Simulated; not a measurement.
Tb (SMILES [Tb]), sextet (core potentials on Tb). Base run: the program with PBE0/def2-SVP.

Geometry (Å):
```xyz
1

Tb     0.0000     0.0000     0.0000
```
Charge 0, spin multiplicity 6.
Orbitals are unrestricted.
All else is at the program's defaults.

Variants of this job, named by their change:

```
change                                                                         basis functions        E (Eh)                outcome
-----------------------------------------------------------------------------  ---------------  ------------  ---------------------
base                                                                                        77    -823.39527              converged
basis = Sapporo-DKH3-DZP-2012; relativity = spin-free X2C                                   97  -11708.25188              converged
basis = Sapporo-DKH3-DZP-2012; relativity = spin-free X2C; nucleus = Gaussian               97  -11707.49394              converged
basis = Sapporo-DKH3-DZP-2012; relativity = none                                             -             -  cut at the time limit
basis = x2c-TZVPall; relativity = spin-free X2C; nucleus = Gaussian                        104  -11708.15442              converged
basis = x2c-SVPall; relativity = none                                                        -             -  cut at the time limit
basis = x2c-TZVPall; relativity = spin-free X2C                                            104  -11708.93516              converged
basis = x2c-TZVPall; relativity = none                                                     104  -10991.65171              converged
basis = x2c-SVPall; relativity = spin-free X2C; nucleus = Gaussian                          85  -11707.74319              converged
basis = x2c-SVPall; relativity = spin-free X2C                                              85  -11708.47675              converged
```

Absolute energies of different levels of theory aren't comparable as measures of quality.

The program warned in this series: the basis is contracted for relativity, which the run leaves out.

Basis sets contracted for a relativistic Hamiltonian are a mismatch without it, so the rows without relativity aren't non-relativistic limits. No row has spin-orbit coupling; sets with core potentials leave out the core electrons.
